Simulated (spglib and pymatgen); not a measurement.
A powder of SrPt$_{2}$ is cubic.

Simulated powder pattern, Cu Kα, λ = 1.54184 Å (kinematic, ideal powder, no thermal factors, no anomalous dispersion; the 18 strongest lines at most, above 1 %, up to 2θ = 90°):

| 2θ (°) | I/Imax (%) |
|---|---|
| 19.64 | 45 |
| 32.34 | 9.2 |
| 38.12 | 100 |
| 39.88 | 68 |
| 46.38 | 20 |
| 50.83 | 12 |
| 57.67 | 3.4 |
| 61.54 | 33 |
| 67.69 | 33 |
| 71.24 | 9.1 |
| 77.02 | 1.5 |
| 80.42 | 12 |
| 81.54 | 27 |
| 86.01 | 5.0 |
| 89.35 | 5.4 |

Problem. Assign Miller indices and find the cell.

Solution. With 1/d² = (h² + k² + l²)/a², the values of sin²θ stand in the ratios 3 : 8 : 11 : 12 : 16 : 19 : 24 : 27 : 32 : 35 : 40 : 43 : 44 : 48 : 51. Centring F, a = b = c = 7.831 Å, α = β = γ = 90.00°. Lines: 19.64° (111), 32.34° (220), 38.12° (311), 39.88° (222), 46.38° (400), 50.83° (331), 57.67° (422), 61.54° (511)+(333), 67.69° (440), 71.24° (531), 77.02° (620), 80.42° (533), 81.54° (622), 86.01° (444), 89.35° (711)+(551). The structure behind the pattern has space group Fd-3m, origin choice 1 (No. 227); the lines alone need not fix it.

Structure: Materials Project mp-1349, relaxed with DFT. (spglib and pymatgen; tolerance 0.01 Å.)
